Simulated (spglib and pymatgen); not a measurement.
Space group R3, hexagonal axes (No. 146); a = 6.0788 Å, b = 6.0788 Å, c = 25.3048 Å, α = 90.00°, β = 90.00°, γ = 120.00°

```tsv
atom	site	symmetry	x	y	z
Ba	3a	3.	0.0000	0.0000	0.9990
Ba	3a	3.	0.0000	0.0000	0.1635
Ba	3a	3.	0.0000	0.0000	0.5768
Ho	3a	3.	0.0000	0.0000	0.4247
Ho	3a	3.	0.0000	0.0000	0.8636
Ho	3a	3.	0.0000	0.0000	0.7381
Ho	3a	3.	0.0000	0.0000	0.2997
O	9b	1	0.0141	0.5652	0.0262
O	9b	1	0.5531	0.0113	0.1386
O	9b	1	0.3319	0.1105	0.2481
```

Generate every atomic position in the conventional cell.

48 atoms, in fractional coordinates:

```
atom       x       y       z
----  ------  ------  ------
Ba    0.0000  0.0000  0.9990
Ba    0.3333  0.6667  0.6657
Ba    0.6667  0.3333  0.3323
Ba    0.0000  0.0000  0.1635
Ba    0.3333  0.6667  0.8302
Ba    0.6667  0.3333  0.4968
Ba    0.0000  0.0000  0.5768
Ba    0.3333  0.6667  0.2435
Ba    0.6667  0.3333  0.9101
Ho    0.0000  0.0000  0.4247
Ho    0.3333  0.6667  0.0914
Ho    0.6667  0.3333  0.7580
Ho    0.0000  0.0000  0.8636
Ho    0.3333  0.6667  0.5303
Ho    0.6667  0.3333  0.1969
Ho    0.0000  0.0000  0.7381
Ho    0.3333  0.6667  0.4048
Ho    0.6667  0.3333  0.0714
Ho    0.0000  0.0000  0.2997
Ho    0.3333  0.6667  0.9664
Ho    0.6667  0.3333  0.6330
O     0.0141  0.5652  0.0262
O     0.1015  0.7822  0.3595
O     0.2178  0.3192  0.3595
O     0.3474  0.2319  0.6929
O     0.4348  0.4489  0.0262
O     0.5511  0.9859  0.0262
O     0.6808  0.8985  0.3595
O     0.7681  0.1156  0.6929
O     0.8844  0.6526  0.6929
O     0.1249  0.7802  0.4719
O     0.2198  0.3446  0.4719
O     0.3220  0.2085  0.8053
O     0.4582  0.4469  0.1386
O     0.5531  0.0113  0.1386
O     0.6554  0.8751  0.4719
O     0.7915  0.1136  0.8053
O     0.8864  0.6780  0.8053
O     0.9887  0.5418  0.1386
O     0.1119  0.3348  0.9148
O     0.2228  0.8881  0.9148
O     0.3319  0.1105  0.2481
O     0.4453  0.0014  0.5814
O     0.5562  0.5547  0.5814
O     0.6652  0.7772  0.9148
O     0.7786  0.6681  0.2481
O     0.8895  0.2214  0.2481
O     0.9986  0.4438  0.5814
```

Coordinates from mp-14323 of the Materials Project (computed, not measured). (spglib and pymatgen; tolerance 0.01 Å.)
